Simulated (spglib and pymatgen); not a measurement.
Simulated powder pattern, Co Kα, λ = 1.79026 Å (kinematic, ideal powder, no thermal factors, no anomalous dispersion; the 14 strongest lines at most, above 1 %, up to 2θ = 90°):

```json
[
 {"2θ (°)": "19.63", "I/Imax (%)": "16"},
 {"2θ (°)": "32.11", "I/Imax (%)": "63"},
 {"2θ (°)": "32.73", "I/Imax (%)": "31"},
 {"2θ (°)": "37.38", "I/Imax (%)": "51"},
 {"2θ (°)": "38.45", "I/Imax (%)": "100"},
 {"2θ (°)": "39.86", "I/Imax (%)": "27"},
 {"2θ (°)": "56.86", "I/Imax (%)": "16"},
 {"2θ (°)": "58.03", "I/Imax (%)": "28"},
 {"2θ (°)": "59.99", "I/Imax (%)": "15"},
 {"2θ (°)": "61.50", "I/Imax (%)": "13"},
 {"2θ (°)": "62.25", "I/Imax (%)": "24"},
 {"2θ (°)": "67.17", "I/Imax (%)": "34"},
 {"2θ (°)": "68.60", "I/Imax (%)": "15"},
 {"2θ (°)": "80.82", "I/Imax (%)": "12"}
]
```

**Question.** To which candidate does the pattern belong?
A) Ba2TaFeO6, Fm-3m (No. 225), a = b = c = 8.2022 Å, α = β = γ = 90.00°
B) DyFe4(CuO4)3, Im-3 (No. 204), a = b = c = 7.4562 Å, α = β = γ = 90.00°
C) BaDyFe4O7, I-4 (No. 82), a = b = 6.3541 Å, c = 9.3304 Å, α = β = γ = 90.00°
D) Ba3DyRu2O9, P6₃/mmc (No. 194), a = b = 5.9586 Å, c = 14.5986 Å, α = β = 90.00°, γ = 120.00°

**Answer.** C, BaDyFe4O7, I-4 (No. 82), a = b = 6.3541 Å, c = 9.3304 Å, α = β = γ = 90.00°

Other candidates: Ba3DyRu2O9, DFT-relaxed, Materials Project mp-541720; Ba2TaFeO6, DFT-relaxed, Materials Project mp-1205671; DyFe4(CuO4)3, DFT-relaxed, Materials Project mp-1189224.

Coordinates from mp-1103543 of the Materials Project (computed, not measured). Worked out with spglib and pymatgen to 0.01 Å.
